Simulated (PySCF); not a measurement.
Computed properties of Ge₂H₅, SMILES [GeH3][GeH2]

Ge2H5, SMILES [GeH2][GeH3] (connectivity only; charge and spin as stated), charge +1, multiplicity 1. The structure is a stationary point at B3LYP-D3(BJ)/def2-TZVP. The multiplicity is an assumed one; other spin states were not compared. The isomer is the one that the SMILES or the coordinates give; other isomers of the formula were not compared. The values are those of a single conformer. All values are computed for the isolated molecule unless a solvent is named; none is compared with measurement here.

**Structure.** The optimised structure has Cs symmetry. All 15 harmonic modes at B3LYP-D3(BJ)/def2-TZVP (PySCF) are real, so it is a minimum.

**Vibrations.** The strongest infrared lines (harmonic, unscaled, degenerate partners summed) lie at 734 cm⁻¹ (229 km/mol, H 97 %), 888 cm⁻¹ (61 km/mol, H 98 %), 2136 cm⁻¹ (26 km/mol, H 99 %). The softest mode is at 34 cm⁻¹ and the zero-point energy is 23.3 kcal/mol.

**Electronic structure.** PBE0/def2-TZVPD (PySCF) places the frontier levels at -14.23 and -9.10 eV, a gap of 5.13 eV and a mean polarisability of 57.7 bohr³. PBE/def2-TZVPD (PySCF) at the same geometry gives -13.15 and -10.00 eV, so its gap is 1.98 eV narrower. An orbital gap is neither the optical nor the fundamental gap.

**Excitations.** TDA-PBE0/def2-SVPD (PySCF) has S1 at 3.69 eV (336 nm, f = 0.006, weak); the most intense of the 10 singlets computed lies at 7.89 eV (f = 0.37). T1 (TDA) is at 2.90 eV, 0.79 eV under S1. TDA-PBE/def2-SVPD (PySCF) puts S1 at 3.48 eV. No vertical singlet excitation falls in the visible range (under 3.1 eV).

**NMR.** GIAO shifts at HF/pcSseg-1 (PySCF) (non-relativistic, atoms alike by connectivity averaged): ¹H from 5.2 to 9.9 ppm against TMS.
